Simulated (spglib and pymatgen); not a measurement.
Space group I-4m2 (No. 119); a = b = 4.3025 Å, c = 30.1673 Å, α = β = γ = 90.00°

| atom | site | symmetry | x | y | z |
|---|---|---|---|---|---|
| Cd | 4e | 2mm. | 0.0000 | 0.0000 | 0.1906 |
| Cd | 4e | 2mm. | 0.0000 | 0.0000 | 0.4041 |
| Cd | 2a | -4m2 | 0.0000 | 0.0000 | 0.0000 |
| Te | 2c | -4m2 | 0.0000 | 0.5000 | 0.2500 |
| S | 4f | 2mm. | 0.5000 | 0.0000 | 0.1432 |
| S | 4f | 2mm. | 0.0000 | 0.5000 | 0.0482 |

Problem. Generate every atomic position in the conventional cell.

Solution. 20 atoms, in fractional coordinates:

| atom | x | y | z |
|---|---|---|---|
| Cd | 0.0000 | 0.0000 | 0.1906 |
| Cd | 0.0000 | 0.0000 | 0.8094 |
| Cd | 0.5000 | 0.5000 | 0.3094 |
| Cd | 0.5000 | 0.5000 | 0.6906 |
| Cd | 0.0000 | 0.0000 | 0.4041 |
| Cd | 0.0000 | 0.0000 | 0.5959 |
| Cd | 0.5000 | 0.5000 | 0.0959 |
| Cd | 0.5000 | 0.5000 | 0.9041 |
| Cd | 0.0000 | 0.0000 | 0.0000 |
| Cd | 0.5000 | 0.5000 | 0.5000 |
| Te | 0.0000 | 0.5000 | 0.2500 |
| Te | 0.5000 | 0.0000 | 0.7500 |
| S | 0.0000 | 0.5000 | 0.6432 |
| S | 0.0000 | 0.5000 | 0.8568 |
| S | 0.5000 | 0.0000 | 0.1432 |
| S | 0.5000 | 0.0000 | 0.3568 |
| S | 0.0000 | 0.5000 | 0.0482 |
| S | 0.0000 | 0.5000 | 0.4518 |
| S | 0.5000 | 0.0000 | 0.5482 |
| S | 0.5000 | 0.0000 | 0.9518 |

Coordinates from mp-1226820 of the Materials Project (computed, not measured). Analysis: spglib and pymatgen, 0.01 Å.
